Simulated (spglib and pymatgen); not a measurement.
This cell was written in a non-standard basis with a shifted origin.

```yaml
crystal:
  lattice:
    - [0.00000, 7.83358, 3.80830]
    - [7.83358, 0.00000, 0.00000]
    - [0.00000, 7.83358, 0.00000]
  atoms:
    - { symbol: Ce, position: [0.83940, 0.75639, 0.02373] }
    - { symbol: Ce, position: [0.83940, 0.59997, 0.52373] }
    - { symbol: Ce, position: [0.83940, 0.25639, 0.86731] }
    - { symbol: Ce, position: [0.83940, 0.09997, 0.36731] }
    - { symbol: In, position: [0.33940, 0.42818, 0.69552] }
    - { symbol: In, position: [0.33940, 0.92818, 0.19552] }
    - { symbol: Pt, position: [0.33940, 0.29622, 0.06356] }
    - { symbol: Pt, position: [0.33940, 0.06014, 0.56356] }
    - { symbol: Pt, position: [0.33940, 0.79622, 0.82748] }
    - { symbol: Pt, position: [0.33940, 0.56014, 0.32748] }
```

Question: Determine the space group and list the independent atoms.

Answer: Tetragonal, point group 4/mmm, Pearson symbol tP10; the primitive cell holds 10 atoms. Sites, in one of the equivalent choices of origin:

Space group P4/mbm (No. 127); a = 7.834 Å, b = 7.834 Å, c = 3.808 Å, α = 90.00°, β = 90.00°, γ = 90.00°

```
atom  site  symmetry       x       y       z
----  ----  --------  ------  ------  ------
Ce      4h      m.2m  0.3282  0.1718  0.5000
In      2a     4/m..  0.0000  0.0000  0.0000
Pt      4g      m.2m  0.1320  0.3680  0.0000
```

Structure: Materials Project mp-20357, relaxed with DFT. Worked out with spglib and pymatgen to 0.01 Å.
